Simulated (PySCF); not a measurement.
Pb(I)(NH2), H₂INPb, SMILES [NH2][Pb][I], singlet, B3LYP/def2-SVP optimised geometry.

```
5

Pb    -1.24    -1.02     0.00
I     -1.49     1.86     0.00
N      0.91    -1.02     0.00
H      1.48    -0.18    -0.02
H      1.49    -1.86    -0.02
```

Density from B3LYP/def2-TZVP, def2 effective core potentials past Kr (PySCF 2.14.0) at that geometry. The core electrons that the potentials of I, Pb replace are not part of the density.

Minimum of the electron density along straight lines between bonded atoms, close to the bond critical point (lines longer than 1.1 times the sum of covalent radii, or with two minima, are not listed):

```
bond    length / Å  ρ at the minimum / e bohr⁻³  ∇²ρ there / e bohr⁻⁵  position (fraction from the first atom)
------  ----------  ---------------------------  --------------------  ---------------------------------------
Pb1–I2       2.889                        0.051                  0.06                                     0.47
Pb1–N3       2.143                        0.102                  0.32                                     0.53
N3–H4        1.019                        0.329                 -1.56                                     0.73
N3–H5        1.019                        0.329                 -1.52                                     0.73
```
